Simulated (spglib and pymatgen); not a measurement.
An unreduced description of a crystal follows.

```
Ho3ScO6
1.0
    4.69544     2.71091     3.63101
    4.69544    -2.71091     7.26202
    4.69544    -8.13274     0.00000
Ho O Sc
6 12 2
Direct
  0.12676   0.92019   0.09131
  0.74202   0.61256   0.58381
  0.87844   0.66235   0.21273
  0.24818   0.47748   0.90510
  0.75702   0.10506   0.39894
  0.26318   0.96998   0.72023
  0.17998   0.02030   0.45958
  0.35197   0.51187   0.34465
  0.17843   0.30807   0.56525
  0.65323   0.07067   0.95939
  0.82677   0.27447   0.73879
  0.44034   0.89012   0.24561
  0.03849   0.66861   0.58205
  0.82522   0.56224   0.84446
  0.56486   0.69242   0.05843
  0.96671   0.91393   0.72199
  0.25316   0.34827   0.18861
  0.75204   0.23427   0.11543
  0.50260   0.29127   0.65202
  0.00260   0.29127   0.15202
```

Find the space group, the conventional cell and the occupied Wyckoff positions.

Trigonal, point group -3, Pearson symbol hR20; the primitive cell holds 20 atoms. Sites, in one of the equivalent choices of origin:

Space group R-3, hexagonal axes (No. 148); a = b = 9.3909 Å, c = 10.8930 Å, α = β = 90.00°, γ = 120.00°

```csv
atom,site,symmetry,x,y,z
Ho,18f,1,0.2667,0.0409,0.2940
Sc,3b,-3.,0.0000,0.0000,0.5000
Sc,3a,-3.,0.0000,0.0000,0.0000
O,18f,1,0.1581,0.1860,0.3785
O,18f,1,0.2105,0.0269,0.0969
```

The structure is the DFT-relaxed one (GGA, GGA+U or r2SCAN) of Materials Project entry mp-13840. (spglib and pymatgen; tolerance 0.01 Å.)
